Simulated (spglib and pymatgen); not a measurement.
```cif
data_Er4P4
_chemical_formula_sum 'Er4 P4'
_space_group_name_H-M_alt 'Fm-3m'
_space_group_IT_number 225
_space_group_name_Hall '-F 4 2 3'
_cell_length_a 5.60206
_cell_length_b 5.60206
_cell_length_c 5.60206
_cell_angle_alpha 90.000
_cell_angle_beta 90.000
_cell_angle_gamma 90.000
loop_
_atom_site_label
_atom_site_type_symbol
_atom_site_symmetry_multiplicity
_atom_site_Wyckoff_symbol
_atom_site_fract_x
_atom_site_fract_y
_atom_site_fract_z
_atom_site_occupancy
Er1 Er 4 a 0.00000 0.00000 0.00000 1
P1 P 4 b 0.50000 0.50000 0.50000 1
```

Compute the powder pattern for Mo Kα radiation (λ = 0.71073 Å).

Simulated powder pattern, Mo Kα, λ = 0.71073 Å (kinematic, ideal powder, no thermal factors, no anomalous dispersion; the 30 strongest lines at most, above 1 %, up to 2θ = 45°):

| 2θ (°) | d (Å) | I/Imax (%) | hkl |
|---|---|---|---|
| 12.62 | 3.234 | 88 | (111) |
| 14.58 | 2.801 | 100 | (200) |
| 20.67 | 1.981 | 80 | (220) |
| 24.29 | 1.689 | 51 | (311) |
| 25.39 | 1.617 | 30 | (222) |
| 29.40 | 1.401 | 14 | (400) |
| 32.10 | 1.285 | 22 | (331) |
| 32.96 | 1.253 | 40 | (420) |
| 36.21 | 1.144 | 30 | (422) |
| 38.49 | 1.078 | 16 | (511)+(333) |
| 42.06 | 0.990 | 9.0 | (440) |
| 44.08 | 0.947 | 15 | (531) |
| 44.74 | 0.934 | 18 | (442)+(600) |

Structure: Materials Project mp-1144, relaxed with DFT. Worked out with spglib and pymatgen to 0.01 Å.
